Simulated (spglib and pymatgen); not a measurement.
Space group Fm-3m (No. 225); a = b = c = 10.934 Å, α = β = γ = 90.00°

| atom | site | symmetry | x | y | z |
|---|---|---|---|---|---|
| K | 8c | -43m | 0.2500 | 0.2500 | 0.2500 |
| Cu | 4a | m-3m | 0.0000 | 0.0000 | 0.0000 |
| Sb | 4b | m-3m | 0.5000 | 0.5000 | 0.5000 |
| Br | 24e | 4m.m | 0.0000 | 0.0000 | 0.2416 |

Problem. List the strongest reflections for neutron radiation (λ = 1.5401 Å).

Solution. Simulated powder pattern, neutron, λ = 1.5401 Å (kinematic, ideal powder, no thermal factors, coherent scattering alone; the 30 strongest lines at most, above 1 %, up to 2θ = 90°):

```csv
2θ (°),I/Imax (%),hkl
14.01,3.3,(111)
16.19,39,(200)
22.98,5.2,(220)
28.24,54,(222)
32.73,97,(400)
36.72,31,(420)
40.37,3.3,(422)
42.93,3.6,(511)+(333)
46.96,100,(440)
49.25,1.8,(531)
49.99,23,(442)+(600)
52.90,2.7,(620)
55.70,47,(622)
58.41,46,(444)
60.39,3.6,(551)+(711)
61.04,14,(640)
63.61,3.7,(642)
65.50,2.7,(553)+(731)
68.59,27,(800)
71.01,21,(644)+(820)
73.40,2.0,(822)+(660)
75.17,1.6,(555)+(751)
75.76,30,(662)
78.09,92,(840)
79.83,2.5,(911)+(753)
80.40,16,(842)
84.42,2.3,(931)
87.27,81,(844)
88.98,1.9,(771)+(755)
89.54,11,(860)+(10 0 0)
```

Structure: Materials Project mp-1110906, relaxed with DFT. Worked out with spglib and pymatgen to 0.01 Å.
